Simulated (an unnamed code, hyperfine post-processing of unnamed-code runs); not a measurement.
# Reading the 7Li spectrum of Li3Mn3P4O16

Calculated values: DFT, PBEsol+U, plane-wave PAW, default files (PAW set soft_2), collinear spin, scalar-relativistic (unnamed code), contact and point-dipole shifts scaled to 330 K with Θ = 0 K (a pure Curie law); spin-only moments, above the ordering temperature.

```
Mn P O Li
1.0
     5.01022    0.00000    0.00000
     1.83118    6.45101    0.00000
     0.45477    1.97740    9.69282
Mn P O Li
3 4 16 3
Direct
  0.97667 0.58294 0.84535
  0.50000 0.50000 0.00000
  0.02333 0.41706 0.15465
  0.48948 0.66590 0.27391
  0.39039 0.91713 0.73970
  0.60961 0.08287 0.26030
  0.51052 0.33410 0.72609
  0.69067 0.78343 0.72271
  0.76996 0.49183 0.29962
  0.78445 0.62673 0.01206
  0.75662 0.18897 0.13300
  0.67836 0.36720 0.84751
  0.57615 0.87970 0.20357
  0.68126 0.31067 0.60238
  0.78037 0.01642 0.39010
  0.21963 0.98358 0.60990
  0.31874 0.68933 0.39762
  0.42385 0.12030 0.79643
  0.32164 0.63280 0.15249
  0.24338 0.81103 0.86700
  0.21555 0.37327 0.98794
  0.23004 0.50817 0.70038
  0.30933 0.21657 0.27729
  0.06502 0.79181 0.52385
  0.93498 0.20819 0.47615
  0.00000 0.00000 0.00000
```

7Li MAS at 2.35 T (38.9 MHz), 40 kHz, 330 K; contact and dipolar shift alone, no orbital or quadrupolar part; lines under 1.5 % of the strongest are left out. Lines of the NMR spectrum (strongest = 100):

```tsv
position (ppm)	intensity
-1853.8	3.3
-992.3	18
-825.2	19
36.3	100
203.4	26
1064.9	12
1232.0	11
2093.5	4.1
2260.6	6.0
```

**Question.** Which lines are isotropic ones rather than spinning sidebands, and which Li atoms give them?

Sidebands are spaced by 1029 ppm (the spinning rate over the resonance of 38.9 MHz). An isotropic line need not be the tallest: it is the area-weighted centre of its own family of sidebands, and the one that stays put when the rate is changed. Isotropic shifts: 36 ppm for atom 24 and the 1 atom equivalent to it (1 Mn through links of 101° (1)), reduced anisotropy 1470 ppm; 203 ppm for atom 26 (6 Mn through links of 99 to 103° (6) and 108° (2)), reduced anisotropy 2551 ppm. The families' total areas stand as 2:1, which settles the match.

Wall times in the study that this comes from, which may hold more runs than are used here (unnamed code, Li3Mn3P4O16, 26 atoms), all on 8 threads of Arm Neoverse V2, shared host:

| run | level | charge | k-mesh | cutoff | runs | wall time |
| --- | --- | --- | --- | --- | --- | --- |
| relaxation of atoms and fields at the nuclei | PBEsol+U, spin-polarised | 0 | 4×3×2 | 420 eV | 1 | 74 s |
| SCF and fields at the nuclei | PBEsol+U, spin-polarised | 0 | 5×4×3 | 420 eV | 3 | 42 to 52 s each |
| SCF and fields at the nuclei | LDA+U, spin-polarised | 0 | 5×4×3 | 420 eV | 1 | 33 s |
| SCF and fields at the nuclei | r2SCAN, spin-polarised | 0 | 5×4×3 | 500 eV | 1 | 54 s |
| SCF and fields at the nuclei (altered settings) | PBEsol+U, spin-polarised | -1 | 5×4×3 | 600 eV | 1 | 66 s |

[Logs are printed without paths, hosts, clocks, repeated set-up lines and the standing remarks that a program may print on its own settings, such as how far it seeks lower states.]

[Hosts, paths, dates, database ids (printed as entryN), source tags and the programs' standing remarks are cut or masked in the printed files.]
